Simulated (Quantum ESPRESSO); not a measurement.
```xyz
9
Lattice="8.0378 0.0000 0.0000 -4.0189 6.9610 0.0000 0.0000 0.0000 7.6408" Properties=species:S:1:pos:R:3 pbc="T T T"
Ba     0.0000     0.0000     0.0000
Ca     0.0000     4.6406     3.8204
Ca     4.0189     2.3203     3.8204
I     -2.5985     4.5008     5.5973
I     -1.4204     2.4602     2.0435
I      1.4204     2.4602     5.5973
I      2.5985     4.5008     2.0435
I      5.1970     0.0000     5.5973
I      2.8408     0.0000     2.0435
```
The cell comes from the Materials Project (a computed structure). It is BaCa2I6 in P-31m; whether this form has been observed was not checked. Stability against distortions was not tested.

A lattice sum over point charges, one formal value an element (Ba +2, Ca +2, I -1), with no Sternheimer factor, costs far less than a self-consistent run. Taken along the main axis of each site's self-consistent tensor, it gives:

| site | V along that axis, point charges (a.u.) |
|---|---|
| Ba (atom 1) | 0.002 |
| I (atoms 4, 5, 6, 7, 8, 9) | -0.020 |

### Question
How do the values of PBE PAW (JTH datasets; density from pw.x of a modified build of Quantum ESPRESSO, gradients reconstructed from it by a script) compare?

### Answer
```csv
site,"Vzz, PAW (a.u.)",PAW over point charges
Ba,-0.165,–
I,-1.714,88
```
  Cores are frozen. Ba, I had no test against all-electron runs. Spin–orbit coupling is left out, a limit on Ba, I.
